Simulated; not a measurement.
# 1T-ZnBrI monolayer in a perpendicular field, part 2 of 2

Wanted: the out-of-plane response of the 1T-ZnBrI monolayer. A positive field points along +c.

Plane-wave DFT, PBE-D3(BJ), built-in PAW (set soft_1); PAW set soft_1.

So far. Step 2 (Relaxing the slab): The lattice constant a goes from 3.707 to 3.908 Å.

### Step 3. Single point, field 0

A sawtooth potential applies the field, turning back in the middle of the vacuum. With the dipole correction the typed value is the field outside the slab. The induced dipole is small, so the SCF threshold is tight.

The cell differs from the one that the last finished run ended in (c 35.959 → 21.112 Å).

The input, input.yaml:

```yaml
crystal:
  lattice:
    - [3.9078083263, 0.0, 0.0]
    - [-1.9539041632, 3.3842612837, 0.0]
    - [0.0, 0.0, 21.1118181492]
  atoms:
    - { symbol: I, position: [0.6666666667, 0.3333333333, 0.4263015121] }
    - { symbol: Zn, position: [0.0, 0.0, 0.5052807407] }
    - { symbol: Br, position: [0.3333333333, 0.6666666667, 0.5736984879] }
kpoints:
  mp_grid: { grid: [18, 18, 1] }
  band_path:
    path: [[0, 0, 0], [0.5, 0, 0], [0.33333333, 0.33333333, 0], [0, 0, 0]]
    npoints: 16
hamiltonian:
  xc: pbe
  dispersion: d3bj
  pseudopotentials: { kind: paw, paw: { folder: soft_1 } }
scf:
  occupations: { method: fermi_dirac, width: 0.02585 }
  convergence: { dr2_threshold: 1.0e-10 }
efield:
  axis: 3
  dipole_correction: true
  ramp_position: 0.97
  ramp_width: 0.06
  amplitude: 0
output:
  dos: { projected: true, e_range: [-6, 5] }
  write_potential: true
  write_density: true
  volumetric_format: npy
  elf: true
```

Started as:

```console
dft run input.yaml --threads 2 --pin off --max-ram 3072MiB --backend cpu --events-out ev --progress --plain --runs-dir out
```

Numbers of over 12 decimals in the logs are rounded to 6 here.

The program printed:

```text
[...]
Crystal: 3 atoms, lattice volume = 279.205 Å³
Basis set: ecut = 420 eV, 5519 PW (Γ)
Bands: 22, of which v1, the nominal top of the filled ones, is band 18 counted from 1 (17 counted from 0)
Symmetry: 6 space group operations
[...]
k-points: 37 of 324 (time reversal used)
[...]
SCF iter   1: F=—  HF=-13618.119268 eV  |F-HF|=—  |Δ(HF+E_count)|=         —  Δρ=1.37e-2  dr2=1.19e0  ethr=3.10e-3  p=0.000 e·Å  D=1.36e-7 V/Å  ΔV_dip=-0.00 eV  dr2_dipole=1.06e-3  V_vac-E_F(+/−)=4.74/4.74 eV  ⟨swp⟩=12.3  Hψ=5958  notcnv=0
efield: sawtooth ramp at fractional position 0.9700 (set: `efield.ramp_position`, or a place that a band, a saddle search or an elastic batch's reference lends), width 0.0600; the density the first Hamiltonian is built on has a dipole p = 0.000 e·Å; the dipole correction subtracts the counter field D = 1.36e-7 V/Å, which shifts the + side's vacuum level by -0.00 eV against the − side's; the planar-averaged density in the ramp window peaks in size at 1.4e-6 e/Å³
[...]
SCF iter   2: F=—  HF=-13617.814338 eV  |F-HF|=—  |Δ(HF+E_count)|=   3.05e-1  Δρ=9.58e-3  dr2=1.29e-1  ethr=3.10e-3  p=-0.015 e·Å  D=-1.00e-2 V/Å  ΔV_dip=0.21 eV  dr2_dipole=3.59e-4  V_vac-E_F(+/−)=5.20/4.98 eV  ⟨swp⟩=3.3  Hψ=1815  notcnv=0
[...]
SCF iter  11: F=-13617.784533 eV  HF=-13617.784533 eV  |F-HF|=3.46e-11  |Δ(HF+E_count)|=  6.00e-11  Δρ=1.54e-7  dr2=6.31e-11  ethr=1.00e-12  p=-0.026 e·Å  D=-1.70e-2 V/Å  ΔV_dip=0.36 eV  dr2_dipole=3.79e-13  V_vac-E_F(+/−)=5.10/4.74 eV  ⟨swp⟩=3.0  Hψ=3516  notcnv=0
SCF 1 converged in 11 iterations: F = -13617.784533 eV  dr2 = 6.31e-11
[...]
NSCF: frozen V_eff on 49 k-points
efield: sawtooth ramp at fractional position 0.9700 (kept from the solve that this one continues, or follows in the run), width 0.0600; the density the first Hamiltonian is built on has a dipole p = -0.026 e·Å; the dipole correction subtracts the counter field D = -1.70e-2 V/Å, which shifts the + side's vacuum level by +0.36 eV against the − side's; the planar-averaged density in the ramp window peaks in size at 1.4e-6 e/Å³
[...]
SCF converged after 11 iterations
Free energy (F): -13617.784533 eV
[...]
Internal energy: -13617.784533 eV  (E = F + TS)
E sigma→0 (E₀):  -13617.784533 eV
Fermi energy:    -1.402624 eV
Dipole field:    D = -0.016964 V/Å  (p = -0.026175 e·Å, saw-weighted, corrected)
Work function:   Φ+ = 5.0998 eV   Φ− = 4.7416 eV
Levels:          The Fermi level and band energies are counted from a zero that moves with the ramp; work functions are not
[...]
--- Band table (eV; the first three rows and the last of 37) ---
  k-point 0: bands = [... 14 lower, -3.7638, -3.7638, -2.4655, -2.4655, 0.1239, 2.1871, 3.0045, 3.3497]
  k-point 1: bands = [... 14 lower, -3.8588, -3.7944, -2.6433, -2.4903, 0.2423, 2.3459, 3.0119, 3.3504]
  k-point 2: bands = [... 14 lower, -3.8812, -3.8668, -3.0779, -2.5587, 0.5056, 2.6277, 3.0062, 3.4027]
  k-point 36: bands = [... 14 lower, -5.6985, -5.3489, -3.8744, -3.4908, 0.4534, 3.5027, 4.2347, 5.1095]
```

It took 26 s on 2 threads of Arm Neoverse V1, shared host; peak memory 0.59 GiB.

Reading the cycles: dr2 is the Hartree energy of the density residual (eV), the measure of convergence; HF is the Harris–Foulkes estimate of the energy, which meets the free energy F at convergence.

This step gave:

```yaml
dipole_along_the_normal: -0.02617 e·Å
gap_along_the_path: 2.120 eV
smallest_direct_gap_along_the_path: 2.589 eV
step_between_the_vacuum_levels: 0.3581 eV
ionisation_energy_upper_face: 6.163 eV
electron_affinity_upper_face: 4.043 eV
ionisation_energy_lower_face: 5.804 eV
gap_the_smaller_of_path_and_mesh: 2.120 eV
```

Running mean over a fixed 2.8 Å (it still follows the layers) of the planar mean; the ramp of the sawtooth is left out. The electron's electrostatic potential energy less the Fermi level by z:

z (Å), electron's electrostatic potential energy less the Fermi level (eV) and a bar from the least value:
```
      3.0       4.74 #############################
      3.5       4.74 #############################
      4.0       4.74 #############################
      4.5       4.74 #############################
      5.0       4.74 #############################
      5.5       4.73 #############################
      6.0       4.68 #############################
      6.5       4.46 ############################
      7.0       3.51 ##########################
      7.5       1.61 ####################
      8.0      -0.44 ###############
      8.5      -2.21 ##########
      9.0      -3.78 ######
      9.5      -5.56 #
     10.0      -5.86 
     10.5      -5.66 #
     11.0      -5.77 
     11.5      -5.45 #
     12.0      -3.77 ######
     12.5      -1.67 ###########
     13.0       0.01 ################
     13.5       2.13 ######################
     14.0       4.08 ###########################
     14.5       4.89 #############################
     15.0       5.06 ##############################
     15.5       5.09 ##############################
     16.0       5.10 ##############################
     16.5       5.10 ##############################
     17.0       5.10 ##############################
     17.5       5.10 ##############################
     18.0       5.10 ##############################
```

The density of states has structure finer than the step of the table below, so its rows give means over 0.25 eV, whole bins alone (the curve runs from -6 to 3.04 eV). Peaks (eV: height): -5.810: 6.92, -5.280: 6.28, -3.380: 8.19, -2.420: 10.0, -2.250: 8.45, -2.110: 7.30, -2.060: 7.18.

Table of density of states by energy, zero at the Fermi level of the run, which the smearing sets inside the gap; means over each step:

```csv
energy (eV),density of states (states/eV a cell)
-5.75,3.60
-5.50,1.80
-5.25,1.78
-5.00,0.584
-4.75,1.70
-4.50,2.26
-4.25,1.44
-4.00,1.65
-3.75,2.23
-3.50,3.43
-3.25,4.35
-3.00,2.19
-2.75,1.78
-2.50,4.18
-2.25,4.82
-2.00,4.18
-1.75,2.55
-1.50,1.53
-1.25,1.08
-1.00,0.208
-0.75,0
-0.50,0
-0.25,0
0.00,0
0.25,0
0.50,0
0.75,0
1.00,0.136
1.25,0.883
1.50,1.20
1.75,2.39
2.00,2.23
2.25,1.05
2.50,0
```

Projected DOS per atom over height of the atomic layer and energy from the Fermi level. Layers: I Zn Br from below.

Values in states/eV, 22 rows by 3 columns, each cell a mean:
```
0.00 0.00 0.00
0.01 0.02 0.01
0.47 1.16 0.39
0.35 0.95 0.30
0.14 0.42 0.12
0.00 0.00 0.00
0.00 0.00 0.00
0.00 0.00 0.00
0.00 0.00 0.00
0.00 0.00 0.00
0.96 0.02 0.06
1.74 0.05 0.37
3.01 0.13 1.63
1.53 0.07 1.79
0.54 0.04 1.39
1.38 0.06 2.55
0.75 0.05 1.40
0.57 0.04 0.89
0.89 0.04 1.00
0.37 0.01 0.37
0.70 0.64 0.84
0.70 1.00 0.93
```
Columns: height of the atomic layer (Å) from 9 to 12.1 (not evenly spaced); rows upwards: energy from the Fermi level (eV) from -5.96 to 3.04.

Electronic bands along the path, in eV, zero at the Fermi level of the run, which the smearing sets inside the gap:

```csv
point,band 15,band 16,band 17,band 18,band 19,band 20,band 21,band 22
Γ,-2.36,-2.36,-1.06,-1.06,1.53,3.59,4.41,4.75
halfway,-2.92,-2.84,-2.28,-1.42,2.00,4.00,4.95,5.40
M,-3.35,-3.28,-2.12,-1.69,1.06,4.12,5.14,5.47
halfway,-3.87,-3.43,-2.27,-2.07,1.59,5.00,5.36,5.74
K,-4.30,-3.95,-2.47,-2.09,1.86,4.91,5.64,6.51
halfway,-3.60,-2.69,-2.27,-1.82,2.18,4.60,4.76,5.70
Γ,-2.36,-2.36,-1.06,-1.06,1.53,3.59,4.41,4.75
```

Valence density in the ca plane at fractional y = 0.000, with atoms of Zn within 0.2 Å of it. It is the smooth field of the valence electrons, not physical close to the nuclei.

Ten steps, logarithmic in the rise over the least value, from '0' (0 e/Å³) to '9' (33 e/Å³), each cell a mean:
```
00000000000000000137862000000000000000000000
00000000000000000012321000000000000000000000
00000000000000011111110000000000000000000000
00000000000000111100000111000000000000000000
00000000000000111100001111000000000000000000
00000000000000111100001111000000000000000000
00000000000000111100000110000000000000000000
00000000000000000011111000000000000000000000
00000000000000000124641000000000000000000000
00000000000000000138972000000000000000000000
```
Columns run along c (16.0 Å, from fractional 0.16 to 0.92 of the cell), rows up along a (3.9 Å). Atoms in or near the plane, at fractional coordinates: Zn at (0.51, 0.00).

Electrostatic potential energy in the ca plane at fractional y = 0.000, with atoms of Zn within 0.2 Å of it. With pseudopotentials it is smooth inside the atoms' cores, unlike the true potential.

Ten even steps from '0' (-27 eV) to '9' (4 eV), each cell a mean:
```
99999999999999998610002799999999999999999999
99999999999999998851016899999999999999999999
99999999999999888887678899999999999999999999
99999999999998777888888888999999999999999999
99999999999998766789998878999999999999999999
99999999999998766789998888999999999999999999
99999999999999888888888889999999999999999999
99999999999999988874357899999999999999999999
99999999999999998720003899999999999999999999
99999999999999998600001789999999999999999999
```
Columns run along c (16.0 Å, from fractional 0.16 to 0.92 of the cell; values clipped at the 3rd and 97th percentile), rows up along a (3.9 Å). Atoms in or near the plane, at fractional coordinates: Zn at (0.51, 0.00).

ELF in the ca plane at fractional y = 0.000, with atoms of Zn within 0.2 Å of it. It is the smooth field of the valence electrons, not physical close to the nuclei.

Values, 6 rows by 16 columns, each cell a mean:
```
0.00 0.00 0.00 0.00 0.04 0.12 0.14 0.05 0.13 0.05 0.01 0.00 0.00 0.00 0.00 0.00
0.00 0.00 0.00 0.04 0.31 0.55 0.37 0.14 0.37 0.39 0.10 0.01 0.00 0.00 0.00 0.00
0.00 0.00 0.01 0.13 0.60 0.73 0.57 0.17 0.67 0.69 0.27 0.02 0.00 0.00 0.00 0.00
0.00 0.00 0.00 0.11 0.55 0.72 0.55 0.16 0.62 0.64 0.23 0.02 0.00 0.00 0.00 0.00
0.00 0.00 0.00 0.02 0.19 0.41 0.27 0.13 0.26 0.25 0.05 0.00 0.00 0.00 0.00 0.00
0.00 0.00 0.00 0.00 0.02 0.08 0.12 0.02 0.11 0.03 0.00 0.00 0.00 0.00 0.00 0.00
```
Columns run along c (16.0 Å, from fractional 0.16 to 0.92 of the cell), rows up along a (3.9 Å). Atoms in or near the plane, at fractional coordinates: Zn at (0.51, 0.00).

The gap is 2.12 eV, with the valence edge 6.16 eV and the conduction edge 4.04 eV under the upper vacuum level. Spin-orbit coupling, left out in this run, matters for the bands of elements this heavy.

### Step 4. Atoms held, field 0.1 V/Å

Edit input.yaml of step 3 so:

```diff
@@ -24,7 +24,6 @@
   dipole_correction: true
-  ramp_position: 0.97
-  ramp_width: 0.06
-  amplitude: 0
+  ramp_position: 0.9479
+  ramp_width: 0.0952
+  amplitude: 0.1
 output:
-  dos: { projected: true, e_range: [-6, 5] }
   write_potential: true
@@ -32,2 +31 @@
   volumetric_format: npy
-  elf: true
```

The program printed:

```text
[...]
Crystal: 3 atoms, lattice volume = 279.205 Å³
Basis set: ecut = 420 eV, 5519 PW (Γ)
Bands: 22, of which v1, the nominal top of the filled ones, is band 18 counted from 1 (17 counted from 0)
Symmetry: 6 space group operations
[...]
k-points: 37 of 324 (time reversal used)
[...]
--- Band table (eV; the first three rows and the last of 37) ---
  k-point 0: bands = [... 14 lower, -3.7466, -3.7466, -2.4851, -2.4851, 0.1247, 2.1651, 2.7401, 3.5419]
  k-point 1: bands = [... 14 lower, -3.8486, -3.7775, -2.6624, -2.5096, 0.2430, 2.3197, 2.7654, 3.5533]
  k-point 2: bands = [... 14 lower, -3.8687, -3.8652, -3.0952, -2.5771, 0.5058, 2.5903, 2.8245, 3.4905]
  k-point 36: bands = [... 14 lower, -5.7018, -5.3515, -3.8695, -3.5046, 0.4483, 3.4837, 4.2301, 5.0815]
[key lines of the parts left out:]
SCF converged after 11 iterations
Free energy (F): -13617.783740 eV
Fermi energy:    -1.414491 eV
Dipole field:    D = 0.006685 V/Å  (p = 0.010315 e·Å, saw-weighted, corrected)
```

The job ended after 25 s (2 threads; peak memory 0.58 GiB).

The dipole is 0.0103 e·Å, 0.0365 e·Å from its value without field, and the gap 2.135 eV.

### Step 5. Atoms held, field -0.1 V/Å

Edit input.yaml of step 4 so:

```diff
@@ -26,3 +26,3 @@
   ramp_width: 0.0952
-  amplitude: 0.1
+  amplitude: -0.1
 output:
```

The program printed:

```text
[...]
Crystal: 3 atoms, lattice volume = 279.205 Å³
Basis set: ecut = 420 eV, 5519 PW (Γ)
Bands: 22, of which v1, the nominal top of the filled ones, is band 18 counted from 1 (17 counted from 0)
Symmetry: 6 space group operations
[...]
k-points: 37 of 324 (time reversal used)
[...]
--- Band table (eV; the first three rows and the last of 37) ---
  k-point 0: bands = [... 14 lower, -3.7788, -3.7788, -2.4435, -2.4435, 0.1239, 2.2054, 3.0710, 3.2430]
  k-point 1: bands = [... 14 lower, -3.8650, -3.8090, -2.6219, -2.4686, 0.2424, 2.3647, 3.0866, 3.2366]
  k-point 2: bands = [... 14 lower, -3.8949, -3.8625, -3.0580, -2.5380, 0.5064, 2.6364, 3.1123, 3.2629]
  k-point 36: bands = [... 14 lower, -5.6934, -5.3436, -3.8765, -3.4745, 0.4606, 3.5227, 4.2390, 5.1354]
[key lines of the parts left out:]
SCF converged after 11 iterations
Free energy (F): -13617.788975 eV
Fermi energy:    -1.388495 eV
Dipole field:    D = -0.040601 V/Å  (p = -0.062647 e·Å, saw-weighted, corrected)
```

Wall time 26 s (2 threads); peak memory 0.57 GiB; 51 s of CPU time.

The dipole is -0.0626 e·Å, -0.0365 e·Å from its value without field, and the gap 2.104 eV.

### Step 6. Response, atoms held

This step: plane-wave DFT, PBE-D3(BJ), built-in PAW (set soft_1); response to a field along the normal, atoms held; PAW set soft_1.

The dipoles give the slope, and the difference of two potentials shows where the field is screened.

This step gave:

* equivalent conductor thickness p/(ε₀AE): 4.991 Å
* distance between the outer atoms: 3.112 Å

Table of dipole of the cell by applied field:

```csv
applied field (V/Å),dipole of the cell (e·Å)
-0.1000,-0.0626
0.0000,-0.0262
0.1000,0.0103
```

Local field over the applied field, running mean. From the potentials at -0.1 and 0.1 V/Å; running mean over 2.5 Å. Local field over applied field against z:

| z (Å) | local field over applied field |
| --- | --- |
| 4.5 | 0.998 |
| 5.0 | 0.995 |
| 5.5 | 0.984 |
| 6.0 | 0.956 |
| 6.5 | 0.889 |
| 7.0 | 0.764 |
| 7.5 | 0.599 |
| 8.0 | 0.421 |
| 8.5 | 0.255 |
| 9.0 | 0.144 |
| 9.5 | 0.113 |
| 10.0 | 0.120 |
| 10.5 | 0.129 |
| 11.0 | 0.145 |
| 11.5 | 0.167 |
| 12.0 | 0.214 |
| 12.5 | 0.321 |
| 13.0 | 0.480 |
| 13.5 | 0.651 |
| 14.0 | 0.805 |
| 14.5 | 0.915 |
| 15.0 | 0.968 |
| 15.5 | 0.989 |
| 16.0 | 0.997 |
| 16.5 | 0.999 |
| 17.0 | 1.000 |

Electrons, planar mean, per unit field. Induced electron density against z:

```csv
z (Å),induced electron density (e/Å³ per V/Å)
4.11,2.4e-6
4.54,7.1e-6
4.98,2.1e-5
5.42,5.8e-5
5.86,1.5e-4
6.30,3.9e-4
6.74,9.1e-4
7.18,0.00193
7.62,0.00325
8.06,0.00321
8.50,0.00137
8.94,9.4e-4
9.38,-3.5e-6
9.82,-0.00116
10.26,-0.00139
10.85,6.8e-4
11.29,0.00127
11.73,-1.5e-4
12.17,-0.00101
12.61,-0.00206
13.05,-0.00351
13.49,-0.00261
13.93,-0.00130
14.37,-5.5e-4
14.81,-2.1e-4
15.25,-7.8e-5
15.69,-2.7e-5
16.13,-9.1e-6
16.57,-3.0e-6
17.01,-9.6e-7
```

The smaller of the gaps on the path and on the k-mesh, counted as 0 under 0.03 eV. Gap against applied field:

```
applied field (V/Å)  gap (eV)
            -0.1000      2.10
             0.0000      2.12
             0.1000      2.13
```

By hand: between -0.1 and 0.1 V/Å the dipole changes by 0.07296 e·Å, a slope of 0.3648 e·Å²/V. A perfect conductor of thickness t has p = ε₀AEt, so t = 180.95 × 0.3648 / 13.225 = 4.99 Å (e/ε₀ = 180.95 V·Å, A in Å²).

The induced dipole is that of a conductor 4.99 Å thick.

### Step 7. Results

```json
{"gap without field": "2.12 eV", "ionisation energy, upper face": "6.16 eV", "electron affinity, upper face": "4.04 eV", "step between the vacuum levels": "0.358 eV", "equivalent conductor thickness, atoms held": "4.99 Å"}
```

The induced dipole equals that of a perfect conductor 4.99 Å thick, while the outer atoms lie 3.11 Å apart; an out-of-plane ε follows only once a thickness t is chosen, by 1 − 1/ε = 4.99 Å / t. The two faces differ: the vacuum level above lies 0.36 eV higher than the one below. The gap goes from 2.12 eV to 2.10 eV at -0.1 V/Å. Semilocal functionals give gaps that are too small, and excitons are not included. Spin-orbit coupling is left out, which matters for the bands of elements this heavy.

[Logs are printed without paths, hosts, clocks, repeated set-up lines and the standing remarks that a program may print on its own settings, such as how far it seeks lower states.]

[Hosts, paths, dates, database ids (printed as entryN), source tags and the programs' standing remarks are cut or masked in the printed files.]

[Maps of the electrostatic potential energy from the program leave out the sawtooth potential of an applied field or a dipole correction, so their vacuum need not be flat; planar profiles and work functions include it.]

[The density of states shown here was stored with 400 of the rows of the run's finer table, so its peaks can read low, often by over a quarter, or be missed, and its means over a window can be off by a tenth or more.]
